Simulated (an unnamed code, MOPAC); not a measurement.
Molecule: C₆H₁₃, net charge 0, doublet state. SMILES: CCC(C[CH2])C

Atoms: C1, C2, C3, C4, C5, C6, H7, H8, H9, H10, H11, H12, H13, H14, H15, H16, H17, H18, H19. Bonds: C1-C2, C1-H7, C1-H8, C2-C3, C2-H9, C2-H10, C3-C4, C3-C5, C3-H11, C4-H12, C4-H13, C4-H14, C5-C6, C5-H15, C5-H16, C6-H17, C6-H18, C6-H19.

Bond lengths (Å) and angles (degrees) optimised at AM1 with MOPAC; PM7 with MOPAC; MNDO with MOPAC; PBE/6-31G* with the unnamed code; B3LYP/LANL2DZ with the unnamed code; MP2/6-31G* with the unnamed code, each started from the B3LYP-D3(BJ)/def2-TZVP structure (unnamed code) of the last column. A row stands for all coordinates that are equal there; 11 of 41 kinds are shown. 6-31G* holds six Cartesian d functions. No wavenumbers were computed at MNDO, PBE/6-31G*, B3LYP/LANL2DZ, MP2/6-31G*, so these may be saddle points.

```csv
coordinate,AM1,PM7,MNDO,PBE/6-31G*,B3LYP/LANL2DZ,MP2/6-31G*,B3LYP-D3(BJ)/def2-TZVP
C1-C2,1.460,1.465,1.485,1.491,1.505,1.492,1.484
C1-H7,1.090,1.065,1.082,1.093,1.088,1.083,1.081
C1-H8,1.090,1.064,1.083,1.095,1.090,1.084,1.083
C2-C3,1.525,1.545,1.558,1.550,1.557,1.536,1.538
C2-H9,1.122 to 1.125,1.106 to 1.112,1.115,1.109,1.102,1.099,1.096
C2-H10,1.128,1.115,1.118,1.117,1.108,1.104,1.103
C3-C4,1.514,1.533,1.542,1.536,1.546,1.528,1.529
C3-C5,1.522,1.542,1.555,1.542,1.551,1.532,1.533
C1-C2-C3,113.5,113.1,115.2,114.4,114.4,113.9,114.5
C2-C3-C4,110.4,110.0,112.1,110.7,110.8,110.7,110.8
C2-C3-C5,109.8,109.5,110.7,110.5,110.2,110.2,110.4
```

A range marks coordinates that this level makes unequal.

Mean signed difference of all 18 bond lengths from B3LYP-D3(BJ)/def2-TZVP: AM1 0.012 Å, PM7 0.003 Å, MNDO 0.014 Å, PBE/6-31G* 0.012 Å, B3LYP/LANL2DZ 0.010 Å, MP2/6-31G* 0.002 Å.
